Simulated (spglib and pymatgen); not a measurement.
Simulated powder pattern, Fe Kα, λ = 1.93735 Å (kinematic, ideal powder, no thermal factors, no anomalous dispersion; the 14 strongest lines at most, above 1 %, up to 2θ = 90°):

```
2θ (°)  I/Imax (%)
------  ----------
11.92          100
16.89           24
23.98         10.0
26.86           13
38.35          5.7
43.98          4.9
46.87          5.7
48.55           13
52.29          3.1
53.32          3.9
60.70          8.2
70.22          6.3
71.96          3.8
81.71          6.8
```

Question: To which candidate does the pattern belong?
(A) MnO2, Fd-3m, origin choice 1 (No. 227), a = b = c = 8.0400 Å, α = β = γ = 90.00°
(B) MnO2, P-3m1 (No. 164), a = b = 2.8566 Å, c = 4.6014 Å, α = β = 90.00°, γ = 120.00°
(C) MnO2, P4₂/m (No. 84), a = b = 9.3267 Å, c = 2.8558 Å, α = β = γ = 90.00°
(D) MnO2, P2/m (No. 10), a = 9.2825 Å, b = 2.8559 Å, c = 9.3744 Å, α = γ = 90.00°, β = 91.87°

Answer: C, MnO2, P4₂/m (No. 84), a = b = 9.3267 Å, c = 2.8558 Å, α = β = γ = 90.00°

Other candidates: MnO2, DFT-relaxed, Materials Project mp-796336; MnO2, DFT-relaxed, Materials Project mp-25223; MnO2, DFT-relaxed, Materials Project mp-25275.

Coordinates from mp-796340 of the Materials Project (computed, not measured). (spglib and pymatgen; tolerance 0.01 Å.)
